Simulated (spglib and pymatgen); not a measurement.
# Ho₆Ni₂₀P₁₃ structure problem

```cif
data_Ho6Ni20P13
_chemical_formula_sum 'Ho6 Ni20 P13'
_space_group_name_H-M_alt 'P-6'
_space_group_IT_number 174
_space_group_name_Hall 'P -6'
_cell_length_a 12.62336
_cell_length_b 12.62336
_cell_length_c 3.73298
_cell_angle_alpha 90.000
_cell_angle_beta 90.000
_cell_angle_gamma 120.000
loop_
_atom_site_label
_atom_site_type_symbol
_atom_site_symmetry_multiplicity
_atom_site_Wyckoff_symbol
_atom_site_fract_x
_atom_site_fract_y
_atom_site_fract_z
_atom_site_occupancy
Ho1 Ho 3 j 0.47160 0.28110 0.00000 1
Ho2 Ho 3 k 0.18870 0.47060 0.50000 1
Ni1 Ni 3 j 0.19590 0.10370 0.00000 1
Ni2 Ni 1 f 0.66667 0.33333 0.50000 1
Ni3 Ni 3 k 0.07710 0.15920 0.50000 1
Ni4 Ni 1 c 0.33333 0.66667 0.00000 1
Ni5 Ni 3 j 0.43850 0.02050 0.00000 1
Ni6 Ni 3 k 0.31940 0.06990 0.50000 1
Ni7 Ni 3 k 0.02020 0.58640 0.50000 1
Ni8 Ni 3 j 0.24300 0.32060 0.00000 1
P1 P 3 k 0.52530 0.13750 0.50000 1
P2 P 3 k 0.28150 0.23160 0.50000 1
P3 P 3 j 0.13810 0.61490 0.00000 1
P4 P 3 j 0.04990 0.28410 0.00000 1
P5 P 1 a 0.00000 0.00000 0.00000 1
```

**Question.** Compute the powder pattern for neutron radiation (λ = 1.5401 Å).

**Answer.** Simulated powder pattern, neutron, λ = 1.5401 Å (kinematic, ideal powder, no thermal factors, coherent scattering alone; the 30 strongest lines at most, above 1 %, up to 2θ = 90°):

```csv
2θ (°),d (Å),I/Imax (%),hkl
8.08,10.932,9.4,(1 0 -1 0)
21.48,4.132,5.1,(1 2 -3 0)+(2 1 -3 0)
37.27,2.410,8.1,(2 2 -4 1)
37.66,2.386,5.9,(4 1 -5 0)+(1 4 -5 0)
38.20,2.354,100,(1 3 -4 1)+(3 1 -4 1)
40.88,2.205,13,(4 0 -4 1)
43.42,2.082,13,(3 2 -5 1)+(2 3 -5 1)
43.77,2.066,8.7,(4 2 -6 0)+(2 4 -6 0)
45.05,2.010,5.8,(4 1 -5 1)+(1 4 -5 1)
46.18,1.963,12,(5 1 -6 0)+(1 5 -6 0)
48.73,1.866,35,(0002)
50.43,1.808,27,(4 2 -6 1)+(2 4 -6 1)
52.19,1.751,42,(5 2 -7 0)+(2 5 -7 0)
52.61,1.738,14,(5 1 -6 1)+(1 5 -6 1)
58.14,1.585,11,(2 5 -7 1)+(5 2 -7 1)
63.18,1.470,5.0,(4 1 -5 2)+(1 4 -5 2)
66.49,1.405,8.5,(2 6 -8 1)+(6 2 -8 1)
67.56,1.385,8.8,(4 2 -6 2)+(2 4 -6 2)
69.39,1.353,13,(5 1 -6 2)+(1 5 -6 2)
69.56,1.350,6.3,(7 1 -8 1)+(1 7 -8 1)
71.97,1.311,10,(5 4 -9 1)+(4 5 -9 1)
73.00,1.295,4.9,(4 3 -7 2)+(3 4 -7 2)
74.18,1.277,50,(5 2 -7 2)+(2 5 -7 2)
79.02,1.210,9.8,(8 1 -9 1)+(1 8 -9 1)
80.17,1.196,6.9,(5 5 -10 1)
80.75,1.189,7.6,(6 4 -10 1)+(4 6 -10 1)
83.62,1.155,12,(9 0 -9 1)
83.97,1.151,30,(1 3 -4 3)+(3 1 -4 3)
87.85,1.110,7.9,(3 8 -11 0)+(8 3 -11 0)
89.32,1.096,8.3,(1 9 -10 1)+(5 6 -11 1)
```

Coordinates from mp-1212289 of the Materials Project (computed, not measured). Analysis: spglib and pymatgen, 0.01 Å.
